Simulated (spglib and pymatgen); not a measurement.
Total pair distribution g(r) of the ideal crystal, all pairs weighted alike, broadened by a Gaussian of σ = 0.08 Å:

(r (Å), g(r)): (2.1, 0.00); (2.2, 0.09); (2.3, 1.23); (2.4, 3.94); (2.5, 2.97); (2.6, 0.77); (2.7, 0.79); (2.8, 1.60); (2.9, 1.09); (3.0, 0.86); (3.1, 1.84); (3.2, 1.71); (3.3, 1.09); (3.4, 0.75); (3.5, 1.28); (3.6, 1.46); (3.7, 0.58); (3.8, 0.14); (3.9, 0.04); (4.0, 0.11); (4.1, 0.19); (4.2, 0.51); (4.3, 0.94); (4.4, 1.06); (4.5, 1.13); (4.6, 1.15); (4.7, 1.96); (4.8, 2.22); (4.9, 1.31); (5.0, 0.88); (5.1, 1.00); (5.2, 1.16); (5.3, 0.93); (5.4, 0.40); (5.5, 0.48); (5.6, 1.09); (5.7, 0.86); (5.8, 1.15); (5.9, 1.53); (6.0, 1.03)

Q: Pick the candidate that matches the pair distribution.
A. CeSi2Rh3, Imma (No. 74), a = 7.1246 Å, b = 9.7340 Å, c = 5.6030 Å, α = β = γ = 90.00°
B. CeSiRh2, Cmcm (No. 63), a = 4.0174 Å, b = 18.0205 Å, c = 4.0373 Å, α = β = γ = 90.00°
C. Gd(SiRh)2, I4/mmm (No. 139), a = b = 4.0542 Å, c = 10.0127 Å, α = β = γ = 90.00°
D. TbSi3Rh, I4mm (No. 107), a = b = 4.1586 Å, c = 9.7558 Å, α = β = γ = 90.00°

A: A, CeSi2Rh3, Imma (No. 74), a = 7.1246 Å, b = 9.7340 Å, c = 5.6030 Å, α = β = γ = 90.00°

Other candidates: CeSiRh2, DFT-relaxed, Materials Project mp-31078; Gd(SiRh)2, DFT-relaxed, Materials Project mp-21240; TbSi3Rh, DFT-relaxed, Materials Project mp-1068827.

The structure is the DFT-relaxed one (GGA, GGA+U or r2SCAN) of Materials Project entry mp-1213768. By spglib and pymatgen, symprec 0.01 Å.
